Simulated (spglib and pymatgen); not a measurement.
A powder of Cs₃As is hexagonal.

Simulated powder pattern, Co Kα, λ = 1.79026 Å (kinematic, ideal powder, no thermal factors, no anomalous dispersion; the 18 strongest lines at most, above 1 %, up to 2θ = 90°):

```json
[
 {"2θ (°)": "26.44", "I/Imax (%)": "25"},
 {"2θ (°)": "28.69", "I/Imax (%)": "27"},
 {"2θ (°)": "30.62", "I/Imax (%)": "18"},
 {"2θ (°)": "33.19", "I/Imax (%)": "100"},
 {"2θ (°)": "33.64", "I/Imax (%)": "85"},
 {"2θ (°)": "34.63", "I/Imax (%)": "14"},
 {"2θ (°)": "38.67", "I/Imax (%)": "10"},
 {"2θ (°)": "47.98", "I/Imax (%)": "23"},
 {"2θ (°)": "52.74", "I/Imax (%)": "16"},
 {"2θ (°)": "55.71", "I/Imax (%)": "12"},
 {"2θ (°)": "59.29", "I/Imax (%)": "12"},
 {"2θ (°)": "59.41", "I/Imax (%)": "8.6"},
 {"2θ (°)": "59.58", "I/Imax (%)": "18"},
 {"2θ (°)": "60.22", "I/Imax (%)": "7.4"},
 {"2θ (°)": "60.45", "I/Imax (%)": "13"},
 {"2θ (°)": "67.39", "I/Imax (%)": "7.4"},
 {"2θ (°)": "80.39", "I/Imax (%)": "8.4"},
 {"2θ (°)": "82.62", "I/Imax (%)": "7.5"}
]
```

Task: Assign Miller indices and find the cell.

Result: Centring P, a = b = 10.8583 Å, c = 11.2922 Å, α = β = 90.00°, γ = 120.00°. Lines: 26.44° (1 1 -2 2), 28.69° (2 0 -2 2), 30.62° (2 1 -3 1), 33.19° (3 0 -3 0), 33.64° (1 1 -2 3), 34.63° (2 1 -3 2), 38.67° (1 0 -1 4), 47.98° (2 2 -4 3), 52.74° (3 2 -5 2), 55.71° (3 1 -4 4), 59.29° (3 3 -6 0), 59.41° (4 0 -4 4), 59.58° (4 1 -5 3), 60.22° (5 0 -5 2), 60.45° (1 1 -2 6), 67.39° (3 0 -3 6), 80.39° (4 1 -5 6), 82.62° (4 3 -7 4). The structure behind the pattern has space group P6₃cm (No. 185); the lines alone need not fix it.

Coordinates from mp-542220 of the Materials Project (computed, not measured). (spglib and pymatgen; tolerance 0.01 Å.)
